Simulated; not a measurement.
S2, SMILES `S=S` (lower triplet) (charge 0, multiplicity 3). The linear singlet lies higher and needs more than one determinant, so no gap is given.

Cartesian coordinates (Å):
SMILES: S=S
```xyz
2

S      0.9518     0.0000     0.0000
S     -0.9518     0.0000     0.0000
```
Charge 0, spin multiplicity 3.

Task: Give the natural occupations of the active orbitals, the CASSCF energy and the corrected energy for frozen-core fic-MRCISD+Q@CASSCF(8e,6o)/cc-pVTZ // B3LYP-D3(BJ)/def2-TZVP.

Result: 
```
Property                                             Result
-----------------------  ----------------------------------
natural occupations      1.97, 1.97, 1.97, 1.03, 1.03, 0.04
CASSCF energy                                  -795.1253 Ha
corrected energy                               -795.4501 Ha
weight of the reference                               0.890
```
